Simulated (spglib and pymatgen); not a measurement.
# InAgTe2 in I-42d

Space group I-42d (No. 122); a = 6.5063 Å, b = 6.5063 Å, c = 12.8684 Å, α = 90.00°, β = 90.00°, γ = 90.00°

| atom | site | symmetry | x | y | z |
|---|---|---|---|---|---|
| In | 4b | -4.. | 0.0000 | 0.0000 | 0.5000 |
| Ag | 4a | -4.. | 0.0000 | 0.0000 | 0.0000 |
| Te | 8d | .2. | 0.2463 | 0.2500 | 0.1250 |

In the conventional cell, repeated periodically, the In atom at (0.0000, 0.0000, 0.5000) of the first cell is replaced by Sc; no atom relaxes.

**Question.** What space group results, and how do the sites split?

**Answer.** Tetragonal, point group -4 (order 4, from 8), Pearson symbol tP16. (No energy is implied.) Sites in one of the equivalent settings:

Space group P-4 (No. 81); a = b = 6.5063 Å, c = 12.8684 Å, α = β = γ = 90.00°

| atom | site | symmetry | x | y | z |
|---|---|---|---|---|---|
| In | 1c | -4.. | 0.5000 | 0.5000 | 0.0000 |
| In | 2g | 2.. | 0.5000 | 0.0000 | 0.2500 |
| Ag | 1a | -4.. | 0.0000 | 0.0000 | 0.0000 |
| Ag | 2g | 2.. | 0.0000 | 0.5000 | 0.2500 |
| Te | 4h | 1 | 0.2463 | 0.2500 | 0.1250 |
| Te | 4h | 1 | 0.2537 | 0.2500 | 0.6250 |
| Sc | 1b | -4.. | 0.0000 | 0.0000 | 0.5000 |
| Ag | 1d | -4.. | 0.5000 | 0.5000 | 0.5000 |

Structure: Materials Project mp-22386, relaxed with DFT. By spglib and pymatgen, symprec 0.01 Å.
